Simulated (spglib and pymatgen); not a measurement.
This cell was written in a non-standard basis with a shifted origin.

```xyz
14
Lattice="0.0000 -9.6418 9.6418 9.6418 -9.6418 0.0000 4.8209 -4.8209 4.8209" Properties=species:S:1:pos:R:3 pbc="T T T"
Bi     3.8209    -7.3116     6.0516
Bi    11.0522   -18.1586     9.6673
Bi     6.2313   -15.7481     9.6673
Bi     9.8470   -14.5429     7.2568
Bi     2.6156    -4.9011     2.4359
Bi     3.8209   -12.1325     8.4620
Yb     7.9226   -10.4412     4.1272
Yb     5.5121   -12.8517    11.3585
Yb     5.5121    -6.5924     3.1551
Yb     6.9505   -12.8517     7.9760
Yb     9.3609   -15.2621    10.3864
Yb     4.5400    -9.0028     8.9481
Yb    12.7435   -13.8237     5.5655
Yb     2.1296   -11.4133    11.3585
```

Problem. Find the space group, the conventional cell and the occupied Wyckoff positions.

Solution. Cubic, point group -43m, Pearson symbol cI28; the primitive cell holds 14 atoms. Sites, in one of the equivalent choices of origin:

Space group I-43d (No. 220); a = b = c = 9.6418 Å, α = β = γ = 90.00°

```tsv
atom	site	symmetry	x	y	z
Yb	16c	.3.	0.1754	0.1754	0.1754
Bi	12b	-4..	0.1250	0.5000	0.2500
```

The structure is the DFT-relaxed one (GGA, GGA+U or r2SCAN) of Materials Project entry mp-23310. Analysis: spglib and pymatgen, 0.01 Å.
